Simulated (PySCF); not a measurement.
Gas-phase reaction: 3 SnHCl + 3 H₂ = 2 SnH₄ + SnHCl₃

Method: PySCF energies plus ideal-gas RRHO corrections (1 bar). † marks an energy on the PBE0/def2-TZVP geometry and frequencies; other levels use their own. MP2 and CCSD(T) freeze the core. All species are closed-shell singlets. B3LYP is the form with VWN-RPA correlation. Sn: scalar-relativistic def2 core potential, no spin-orbit coupling. SnHCl, SnHCl₃: computed as isolated molecules; such fragments, hydroxides, amides, oligomers or adducts are transient or little studied in the gas. MP2 isn't extrapolated to the basis-set limit; its ΔH°(298 K) is -163.8 kJ in def2-SVP and -107.3 kJ in def2-TZVPP. CCSD(T) isn't extrapolated to the basis-set limit; its ΔH°(298 K) is -139.4 kJ in def2-SVP and -127.4 kJ in def2-TZVPP. The harmonic model lacks anharmonicity and excited electronic states, which grow with temperature; levels with a mode under 35 cm⁻¹ are left out. Soft modes under 120 cm⁻¹ make the harmonic entropy rough for SnHCl₃.

| level | ΔE electronic, kJ | ΔH°(298 K), kJ | ΔS°(298 K), J/K | ΔG°(800 K), kJ |
|---|---|---|---|---|
| B3LYP/def2-TZVP† | -50 | -31 | -410 | 302 |
| CCSD(T)/def2-SVP† | -158 | -139 | -410 | 193 |
| M06-2X/def2-TZVP† | -98 | -79 | -410 | 253 |
| MP2/def2-SVP† | -183 | -164 | -410 | 169 |
| MP2/def2-TZVPP† | -126 | -107 | -410 | 225 |
| PBE/def2-SVP | -102 | -85 | -409 | 246 |
| PBE/def2-TZVP† | -79 | -60 | -410 | 272 |
| PBE0/def2-QZVP† | -130 | -111 | -410 | 222 |
ΔH° is lowest at MP2/def2-SVP† and highest at B3LYP/def2-TZVP†. No reference value is set beside these.
